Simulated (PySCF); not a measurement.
Gas-phase reaction: 2 InH2Cl + 2 InCl2 = 4 InH + 3 Cl2

Energies from PySCF (xtb for GFN2), thermal terms from the rigid-rotor harmonic-oscillator model, ideal gas at 1 bar. † marks an energy on the PBE0/def2-TZVP geometry and frequencies; other levels use their own. Open shells (unrestricted): InCl2 (multiplicity 2); the rest are closed-shell singlets. GFN2 has no spin-polarisation term. In: scalar-relativistic def2 core potential, no spin-orbit coupling. InH2Cl, InCl2, InH: computed as isolated molecules; such fragments, hydroxides, amides, oligomers or adducts are transient or little studied in the gas.

| level | ΔH°(298 K), kJ |
|---|---|
| BLYP/def2-TZVP† | 967 |
| GFN2-xTB | [?] |
| HF/def2-TZVP† | [?] |
| PBE/def2-SVP | 1096 |
| PBE/def2-TZVP† | 1046 |
| PBE0/def2-SVP† | 1164 |
| PBE0/def2-TZVP | 1113 |
| r2SCAN/def2-TZVP† | [?] |
| ωB97M-V/def2-TZVP† | 1117 |
| ωB97X-V/def2-TZVP† | [?] |

Problem. What belongs in the gaps?

Solution. 
- GFN2-xTB, ΔH°(298 K), kJ: 809
- HF/def2-TZVP†, ΔH°(298 K), kJ: 1212
- r2SCAN/def2-TZVP†, ΔH°(298 K), kJ: 1181
- ωB97X-V/def2-TZVP†, ΔH°(298 K), kJ: 1148
